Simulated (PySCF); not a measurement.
Job for PySCF: R-B3LYP/6-31G* on CH+, 2S+1 = 1, a spin state set in the input, which need not be the lowest, a point of a bond scan (R = 1.174 Å). Charge +1.

```python
from pyscf import gto, scf, dft, mp
from pyscf.data.elements import chemcore

mol = gto.M(
    atom='''
    H     0.00000000    0.00000000    0.00000000
    C     0.00000000    0.00000000    1.17387600
    ''',
    basis='6-31g*',
    cart=True,
    charge=1, spin=0, verbose=3, max_memory=1800)
mf = dft.RKS(mol, xc='b3lyp')
mf.conv_tol = 1e-8
mf.max_cycle = 100
mf.kernel()
if not mf.converged:
    mf = mf.newton().run(mf.mo_coeff, mf.mo_occ)
```

The log:

```
converged SCF energy = -38.0807452653748
```

Self-consistency was reached.

Cost: about 0.3 core-seconds (a rough figure).
